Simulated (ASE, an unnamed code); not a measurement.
Be, cell Be96, brought to this temperature after a much hotter stage [in the CHGNet run: it was liquid; mean temperature 1669 K (target 1680 K); density 1.71 g/cm³, volume +8 % from the start crystal's], 1680 K. 6 frames were taken from MD with the machine-learned potential CHGNet 0.3.0 in ASE and computed both with PBE run with the unnamed code and with the machine-learned potential CHGNet 0.3.0.

| Item | Value |
|---|---|
| plane-wave cutoff | 420 eV |
| k-points | one point, (1/4, 1/4, 1/4) |
| Fermi-Dirac width | 0.145 eV |
| spin | not polarised; no spin-orbit coupling |

The cell was prepared with CHGNet: melt: 1200 steps of 1.0 fs, 2652 K, NVT (Langevin); cool: 100 steps of 1.0 fs, 2652 to 1793 K, NVT (Langevin); cool: 140 steps of 1.5 fs, 1793 to 1680 K, Langevin with a Berendsen-type barostat every 10 steps; settle: 400 steps of 1.5 fs, 1680 K, Langevin with a Berendsen-type barostat every 10 steps; hold: 300 steps, 1680 K, NVT (Langevin) at the mean cell. On the run's last frame a denser k-mesh moved the forces by 0.067 eV/Å rms, the static pressure by -0.01 GPa and the free energy by -5 meV/atom, which is about how far such values are converged.

**Question.** How well does the machine-learned potential reproduce the DFT forces, energies and pressure here?

**Answer.** 
The rms force component in DFT is 1.12 eV/Å, the rms force difference, CHGNet less DFT is 0.317 eV/Å and the relative force difference is 28 %. The slope of CHGNet against DFT forces is 0.92 and the rms difference of relative energies is 12.7 meV/atom. The spread of DFT energies over the frames is 14.0 meV/atom and the static pressure, CHGNet less DFT is -5.66 GPa.
Forces are off by 28 % of their rms size. The potential was trained on another code's PBE and PBE+U relaxation paths of database crystals (MPtrj), so part of the difference is that of settings: a denser k-mesh moves the DFT forces of one frame by 0.067 eV/Å rms and its pressure by -0.01 GPa.
